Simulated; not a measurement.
**BiP (hypothetical, Fm-3m): thermal expansion from first principles**

Aim: the lattice, expansion, heat capacity and bulk modulus of BiP (hypothetical) as it warms. The crystal structure is hypothetical: it was made by swapping elements on a known structure type.

Main program and level: unnamed code; DFT PBEsol, scalar-relativistic, plane waves, PAW.

## (1) The starting structure

It takes space group Fm-3m (No. 225, cubic). The conventional cell has a = 4.825 Å, b = 4.825 Å, c = 4.825 Å, α = 90.00°, β = 90.00°, γ = 90.00°. Bi has 6 P at 2.41 Å nearest. P has 6 Bi at 2.41 Å nearest. Farther neighbours are not listed.

## (2) Probe on a coarse mesh

A cheap single point shows whether the cell is a metal or an insulator and how far it is from rest; that sets the k-mesh and the occupations of what follows.

input.yaml reads:

```yaml
crystal:
  lattice:
    - [0.0, 2.41252, 2.41252]
    - [2.41252, 0.0, 2.41252]
    - [2.41252, 2.41252, 0.0]
  atoms:
    - { symbol: Bi, position: [0.5, 0.5, 0.5] }
    - { symbol: P, position: [0.0, 0.0, 0.0] }
kpoints:
  mp_grid: { grid: [6, 6, 6] }
hamiltonian:
  xc: pbesol
scf:
  occupations: { method: gaussian, width: 0.1 }
output:
  forces: true
  stress: true
  eigenvalues: true
```

On the command line:

```console
dft run input.yaml --threads 4 --pin off --max-ram 8192MiB --backend cpu --events-out ev --progress --plain --runs-dir out
```

Numbers of over 12 decimals in the logs are rounded to 6 here.

Output:

```text
Engine: dft, x86_64-unknown-linux-gnu
Pseudopotentials: kind: paw
Pseudopotential: Bi, paw, valence charge 15, recommended cutoff 420 eV (normal), Bi.paw
Pseudopotential: P, paw, valence charge 5, recommended cutoff 420 eV (normal), P.paw
Functional definition: PBEsol
  exchange = pbesol_x
  correlation = pbesol_c
Crystal: 2 atoms, lattice volume = 28.083 Å³
Basis set: ecut = 420 eV, 537 PW (Γ), exchange–correlation on 48×48×48 points (8 copies of the dense FFT grid, shifted against one another)
Bands: 14, of which v1, the nominal top of the filled ones, is band 10 counted from 1 (9 counted from 0)
Symmetry: 48 space group operations
Space group: Fm-3m (ITA 225), of the structure as read, at distance tolerance 3.0e-5 Å
k-points: 16 of 216
Non-local potential: Bi, projectors of the file, l = 0: 2, l = 1: 2, l = 2: 2, l = 3: 2
Non-local potential: P, projectors of the file, l = 0: 2, l = 1: 2, l = 2: 2
PAW form: soft (Blöchl's): semilocal exchange-correlation on the pseudo side does not see the compensation charge
PAW frozen core: Bi, regenerated for the run's functional, and the local potential with it (the file was generated under x = pbe(κ = 0.804, μ = 0.219515), c = pbe(β = 0.066725))
PAW frozen core: P, regenerated for the run's functional, and the local potential with it (the file was generated under x = pbe(κ = 0.804, μ = 0.219515), c = pbe(β = 0.066725))
PAW one-centre angular grid: Bi, 590 points (default); XC on 64 Gauss nodes
PAW one-centre angular grid: P, 110 points (default); XC on 64 Gauss nodes
Initial density: superposition of atomic densities (neutral atoms: chi_scale 0, normalization atom), corrected by the library's trained network
Initial wavefunctions: pseudopotential atomic-orbital guess
Functional: x = pbesol(κ = 0.804, μ = 0.123457), c = pbesol(β = 0.046)
SCF iter   1: F=—  HF=-12976.865962 eV  |F-HF|=—  |Δ(HF+E_count)|=         —  Δρ=5.10e-3  dr2=7.09e-3  ethr=1.77e-3  ⟨swp⟩=5.7  Hψ=1364  notcnv=0
preconditioner: auto → none  [insulator: Δε(μ)=0.446 eV  Ē_g=20.907 eV  σ=0.100 eV  W_gap=0.68  n_scr=8 (ndim 8)  ℏωp=31.3 eV  f_vac=0.000  D(μ)=1.47/eV (n_scr^D=14)  ε∞_Penn≈3.2]
SCF iter   2: F=—  HF=-12976.864765 eV  |F-HF|=—  |Δ(HF+E_count)|=   1.20e-3  Δρ=2.19e-3  dr2=1.06e-3  ethr=3.54e-5  ⟨swp⟩=2.6  Hψ=485  notcnv=0
SCF iter   3: F=—  HF=-12976.864812 eV  |F-HF|=—  |Δ(HF+E_count)|=   4.69e-5  Δρ=6.01e-4  dr2=8.25e-5  ethr=5.31e-6  ⟨swp⟩=2.6  Hψ=349  notcnv=0
SCF iter   4: F=—  HF=-12976.864795 eV  |F-HF|=—  |Δ(HF+E_count)|=   1.65e-5  Δρ=1.39e-4  dr2=2.31e-6  ethr=4.12e-7  ⟨swp⟩=2.0  Hψ=382  notcnv=0
SCF iter   5: F=—  HF=-12976.864797 eV  |F-HF|=—  |Δ(HF+E_count)|=   1.13e-6  Δρ=3.37e-5  dr2=2.28e-7  ethr=1.16e-8  ⟨swp⟩=2.0  Hψ=385  notcnv=0
SCF iter   6: F=-12976.864796 eV  HF=-12976.864796 eV  |F-HF|=1.01e-8  |Δ(HF+E_count)|=   1.11e-7  Δρ=9.12e-6  dr2=1.35e-8  ethr=5.00e-10  ⟨swp⟩=6.4  Hψ=1110  notcnv=0
SCF 1 converged in 6 iterations: F = -12976.864796 eV  dr2 = 1.35e-8
  greatest PAW one-centre occupation: 0.990 electrons in one spin orbital (limit 2), on the Bi atom at site 0 (counted from 0), in its partial waves of l = 2
SCF converged after 6 iterations
Free energy (F): -12976.864796 eV
Harris-Foulkes:  -12976.864796 eV  (|F-HF|=1.01e-8)
Internal energy: -12976.857416 eV  (E = F + TS)
E sigma→0 (E₀):  -12976.861106 eV
Entropy (-TS):   -0.007381 eV (-3.690 meV/atom)
Fermi energy:    22.105363 eV
--- Per-component energies (eV) ---
  E_band       = 105.685130
  E_kinetic    = 402.571852
  E_local      = -1095.726858  (includes V_loc(G=0)·N_el)
  E_nonlocal   = 603.086549
  E_hartree    = 355.924825
  E_xc         = -222.537732
  E_vxc        = -219.648383  (∫ρ·V_xc dr)
  E_paw        = -11066.041412  (= ΣΔE_a)
  E_vpaw       = -296.451041  (= ΣTr[D̂ρ^β])
  E_aug_tail   = -0.000451  (compensation charges beyond the density's cutoff)
  E_ewald      = -1954.270036
  E_core_change = 0.135848  (= ΣΔE_core)
  E_smearing   = -0.007381  (= −TS)
  E_closure    = -0.000000  (closes the sum)
  Σ components = -12976.864796   (vs F -12976.864796, Δ=0.00e0)
--- Forces (eV/Å), atoms counted from 1 ---
  atom   1  Bi     0.00000000    -0.00000000    -0.00000000
  atom   2  P     -0.00000000     0.00000000    -0.00000000
  max |Σ_I F_I| component: 6.92e-29 eV/Å
--- Stress (GPa, compression-positive) ---
      127.245518      -0.000000       0.000000
        0.000000     127.245518      -0.000000
        0.000000       0.000000     127.245518
  P = ⅓ Tr σ = 127.2455 GPa (1272.455 kbar)
--- Band table (eV; the first three rows and the last of 16) ---
  k-point 0: bands = [... 6 lower, 18.0917, 18.0917, 18.0917, 20.8579, 26.1255, 26.1255, 26.1255, 27.0725]
  k-point 1: bands = [... 6 lower, 14.7793, 18.2634, 18.2634, 22.4797, 24.4613, 24.8885, 24.8885, 27.2648]
  k-point 2: bands = [... 6 lower, 10.3746, 18.8460, 18.8460, 21.5216, 22.1360, 22.1360, 24.3168, 28.9296]
  k-point 15: bands = [... 6 lower, 10.3581, 11.0412, 13.0053, 19.3461, 23.7376, 26.0886, 27.9784, 32.4958]
```

It took 0.37 s on 4 threads of Intel Xeon Platinum 8488C (Sapphire Rapids), shared host; peak memory 0.34 GiB; 0.8 s of CPU time.

Reading the cycles: dr2 is the Hartree energy of the density residual (eV), the measure of convergence; HF is the Harris–Foulkes estimate of the energy, which meets the free energy F at convergence.

This step gave:

```
pressure          : 127.2 GPa
volume per atom   : 14.04 Å³
gap on the k-mesh : 0 eV
```

The start is under 127 GPa at this level and looks like a metal on this mesh.

## (3) A loose first relaxation

The start is far from rest, so a relaxation with loose thresholds first brings it near the minimum.

input.yaml, as its differences from that of step 2:

```diff
@@ -9,3 +9,3 @@
 kpoints:
-  mp_grid: { grid: [6, 6, 6] }
+  mp_grid: { grid: [8, 8, 8] }
 hamiltonian:
@@ -18 +18,6 @@
   eigenvalues: true
+relax:
+  adjacent_minimum: "off"
+  f_tol: 0.05
+  max_steps: 80
+  cell: { stress_tol: 0.5 }
```

Output:

```text
[...]
Crystal: 2 atoms, lattice volume = 28.083 Å³
Basis set: ecut = 420 eV, 537 PW (Γ), exchange–correlation on 48×48×48 points (8 copies of the dense FFT grid, shifted against one another)
Bands: 14, of which v1, the nominal top of the filled ones, is band 10 counted from 1 (9 counted from 0)
Symmetry: 48 space group operations
[...]
k-points: 29 of 512
[...]
SCF iter   1: F=—  HF=-12976.891670 eV  |F-HF|=—  |Δ(HF+E_count)|=         —  Δρ=5.36e-3  dr2=1.13e-2  ethr=1.77e-3  ⟨swp⟩=5.7  Hψ=2500  notcnv=0
[...]
SCF iter   7: F=-12976.888019 eV  HF=-12976.888019 eV  |F-HF|=1.09e-9  |Δ(HF+E_count)|=   5.27e-8  Δρ=2.71e-6  dr2=1.63e-9  ethr=5.00e-10  ⟨swp⟩=6.3  Hψ=1854  notcnv=0
SCF 1 converged in 7 iterations: F = -12976.888019 eV  dr2 = 1.63e-9
[...]
relax step   1: F+E_penalty+E_count = -12976.88801861 eV  Δ(F+E_penalty+E_count) = +0.000e0 eV  max|allowed force component| = 8.119e-29 eV/Å  Δτ_max = 0.0000 Å  P = +126.879 GPa  Ω = 28.083 Å³  (7 SCF iters, dr2 threshold 1.00e-7 eV, accepted)
Crystal: 2 atoms, lattice volume = 32.394 Å³
Basis set: ecut = 420 eV, 609 PW (Γ), exchange–correlation on 48×48×48 points (8 copies of the dense FFT grid, shifted against one another)
[...]
iter 1 solved again at ethr=2.72e-4 eV; its pass at ethr=3.10e-3 eV (dr2=5.43e-2 eV) is discarded
[...]
SCF iter   6: F=-12979.445267 eV  HF=-12979.445267 eV  |F-HF|=6.60e-9  |Δ(HF+E_count)|=   2.78e-8  Δρ=1.02e-5  dr2=2.05e-8  ethr=1.00e-9  ⟨swp⟩=6.5  Hψ=2071  notcnv=0
SCF 2 converged in 6 iterations: F = -12979.445267 eV  dr2 = 2.05e-8
relax step   2: F+E_penalty+E_count = -12979.44526672 eV  Δ(F+E_penalty+E_count) = -2.557e0 eV  max|allowed force component| = 1.885e-28 eV/Å  Δτ_max = 0.0000 Å  P = +69.044 GPa  Ω = 32.394 Å³  energy of the carried Pulay correction = -2.924e-3 eV  (6 SCF iters, dr2 threshold 2.00e-7 eV, accepted)
Crystal: 2 atoms, lattice volume = 37.124 Å³
Basis set: ecut = 420 eV, 725 PW (Γ), exchange–correlation on 48×48×48 points (8 copies of the dense FFT grid, shifted against one another)
[...]
SCF iter   6: F=-12980.923942 eV  HF=-12980.923942 eV  |F-HF|=2.50e-9  |Δ(HF+E_count)|=   3.16e-8  Δρ=8.31e-6  dr2=1.36e-8  ethr=1.00e-9  ⟨swp⟩=7.1  Hψ=2045  notcnv=0
SCF 3 converged in 6 iterations: F = -12980.923942 eV  dr2 = 1.36e-8
relax step   3: F+E_penalty+E_count = -12980.92394186 eV  Δ(F+E_penalty+E_count) = -1.479e0 eV  max|allowed force component| = 4.641e-29 eV/Å  Δτ_max = 0.0000 Å  P = +34.501 GPa  Ω = 37.124 Å³  energy of the carried Pulay correction = -5.693e-3 eV  (6 SCF iters, dr2 threshold 2.00e-7 eV, accepted)
[...]
relax step   4: F+E_penalty+E_count = -12981.62624913 eV  Δ(F+E_penalty+E_count) = -7.023e-1 eV  max|allowed force component| = 2.975e-29 eV/Å  Δτ_max = 0.0000 Å  P = +11.164 GPa  Ω = 42.294 Å³  energy of the carried Pulay correction = -8.302e-3 eV  (6 SCF iters, dr2 threshold 2.00e-7 eV, accepted)
[...]
relax step   5: F+E_penalty+E_count = -12981.74314946 eV  Δ(F+E_penalty+E_count) = -1.169e-1 eV  max|allowed force component| = 2.965e-29 eV/Å  Δτ_max = 0.0000 Å  P = +1.775 GPa  Ω = 45.307 Å³  energy of the carried Pulay correction = -9.658e-3 eV  (6 SCF iters, dr2 threshold 2.00e-7 eV, accepted)
[...]
relax step   6: F+E_penalty+E_count = -12981.74644422 eV  Δ(F+E_penalty+E_count) = -3.295e-3 eV  max|allowed force component| = 2.722e-29 eV/Å  Δτ_max = 0.0000 Å  P = -0.061 GPa  Ω = 45.982 Å³  energy of the carried Pulay correction = -9.947e-3 eV  (6 SCF iters, dr2 threshold 2.00e-7 eV, accepted)
[...]
relax step   7: F+E_penalty+E_count = -12981.85806830 eV  Δ(F+E_penalty+E_count) = -1.116e-1 eV  max|allowed force component| = 3.765e-29 eV/Å  Δτ_max = 0.0000 Å  P = +3.600 GPa  Ω = 45.982 Å³  stress off target by 3.60e0 GPa  SCF on the basis re-selected at this cell (its energy is not comparable with the rows above)  (6 SCF iters)
[...]
relax step   8: F+E_penalty+E_count = -12981.87731063 eV  Δ(F+E_penalty+E_count) = -1.924e-2 eV  max|allowed force component| = 2.531e-29 eV/Å  Δτ_max = 0.0000 Å  P = +1.014 GPa  Ω = 47.364 Å³  energy of the carried Pulay correction = -3.422e-4 eV  (6 SCF iters, dr2 threshold 2.00e-7 eV, accepted)
[...]
relax step   9: F+E_penalty+E_count = -12981.87904381 eV  Δ(F+E_penalty+E_count) = -1.733e-3 eV  max|allowed force component| = 2.150e-29 eV/Å  Δτ_max = 0.0000 Å  P = +0.073 GPa  Ω = 47.928 Å³  energy of the carried Pulay correction = -5.063e-4 eV  (6 SCF iters, dr2 threshold 2.00e-7 eV, accepted)
Basis set: ecut = 420 eV, 941 PW (Γ), exchange–correlation on 60×60×60 points (8 copies of the dense FFT grid, shifted against one another)
[...]
SCF iter   6: F=-12981.879499 eV  HF=-12981.879499 eV  |F-HF|=3.64e-12  |Δ(HF+E_count)|=  3.64e-12  Δρ=1.03e-8  dr2=2.17e-14  ethr=1.00e-12  ⟨swp⟩=3.7  Hψ=1435  notcnv=0
SCF 10 converged in 6 iterations: F = -12981.879499 eV  dr2 = 2.17e-14
relax step  10: F+E_penalty+E_count = -12981.87949945 eV  Δ(F+E_penalty+E_count) = -4.556e-4 eV  max|allowed force component| = 2.754e-29 eV/Å  Δτ_max = 0.0000 Å  P = +0.061 GPa  Ω = 47.928 Å³  stress off target by 6.13e-2 GPa  SCF on the basis re-selected at this cell (its energy is not comparable with the rows above)  (6 SCF iters)
[...]
SCF converged after 6 iterations
Free energy (F): -12981.879499 eV
[...]
Internal energy: -12981.876406 eV  (E = F + TS)
E sigma→0 (E₀):  -12981.877953 eV
Entropy (-TS):   -0.003094 eV (-1.547 meV/atom)
Fermi energy:    10.571938 eV
[...]
--- Stress (GPa, compression-positive) ---
        0.061334      -0.000000      -0.000000
       -0.000000       0.061334      -0.000000
       -0.000000      -0.000000       0.061334
  P = ⅓ Tr σ = 0.0613 GPa (0.613 kbar)
--- Band table (eV; the first three rows and the last of 29) ---
  k-point 0: bands = [... 6 lower, 5.1400, 8.7263, 8.7263, 8.7263, 14.6255, 14.6255, 14.6255, 15.9869]
  k-point 1: bands = [... 6 lower, 4.3680, 8.7718, 8.7718, 9.1398, 13.6865, 13.7431, 13.7431, 15.9453]
  k-point 2: bands = [... 6 lower, 2.7889, 8.9370, 8.9370, 9.7182, 12.3422, 12.3422, 12.3561, 16.4378]
  k-point 28: bands = [... 6 lower, 0.7857, 5.2290, 5.2290, 10.2644, 11.3957, 15.5698, 15.5698, 17.9448]
--- Relaxed structure (8 steps of the walk, 8 accepted, 2 SCFs on fresh bases) ---
  F+E_penalty+E_count = -12981.87949945 eV   max|allowed force component| = 2.754e-29 eV/Å   (the final SCF, on the basis selected at the relaxed cell)
  cell:  # Å, volume = 47.9283 Å³
    - [0, 2.883063, 2.883063]
    - [2.883063, 0, 2.883063]
    - [2.883063, 2.883063, 0]
  atoms:
    - { symbol: Bi, position: [0.5, 0.5, 0.5] }
    - { symbol: P, position: [0, 0, 0] }
```

It took 3.4 s on 4 threads; peak memory 0.39 GiB.

The steps of the relaxation:

```tsv
step	energy less that of the first step (eV)	largest force component (eV/Å)	pressure (GPa)	volume (Å³)
1	0.0000	0.0000	126.88	28.08
2	-2.5572	0.0000	69.04	32.39
3	-4.0359	0.0000	34.50	37.12
4	-4.7382	0.0000	11.16	42.29
5	-4.8551	0.0000	1.77	45.31
6	-4.8584	0.0000	-0.06	45.98
7*	-4.9700	0.0000	3.60	45.98
8	-4.9893	0.0000	1.01	47.36
9	-4.9910	0.0000	0.07	47.93
10*	-4.9915	0.0000	0.06	47.93
```

Relaxation steps marked * repeat the geometry before them on a plane-wave basis chosen anew for their cell, so energy and pressure can jump there.

Forces are held to the 48 operations that the run works with; a distortion that breaks them can't arise in this run.

```tsv
cell as run	before	after	change
a (Å)	3.412	4.077	+19.5 %
b (Å)	3.412	4.077	+19.5 %
c (Å)	3.412	4.077	+19.5 %
volume (Å³/atom)	14.04	23.96	+70.7 %
```

The relaxed structure:

```xyz
2
Lattice="0.0000 2.8831 2.8831 2.8831 0.0000 2.8831 2.8831 2.8831 0.0000" Properties=species:S:1:pos:R:3 pbc="T T T"
Bi    2.8831    2.8831    2.8831
P     0.0000    0.0000    0.0000
```

This step gave:

| Item | Value |
| --- | --- |
| pressure | 0.06133 GPa |
| volume per atom | 23.96 Å³ |

The relaxation ends with a pressure of 0.06 GPa.

(Continued in part 2 of 3.)

[Logs are printed without paths, hosts, clocks, repeated set-up lines and the standing remarks that a program may print on its own settings, such as how far it seeks lower states.]

[Hosts, paths, dates, database ids (printed as entryN), source tags and the programs' standing remarks are cut or masked in the printed files.]

[A step with changed settings may run another functional than the one named; its input shows which.]

[Pressures of single members of a volume series are the stress at the run's cutoff; with an incomplete basis they can lie off −dE/dV of the same runs, and they are not shown converged.]
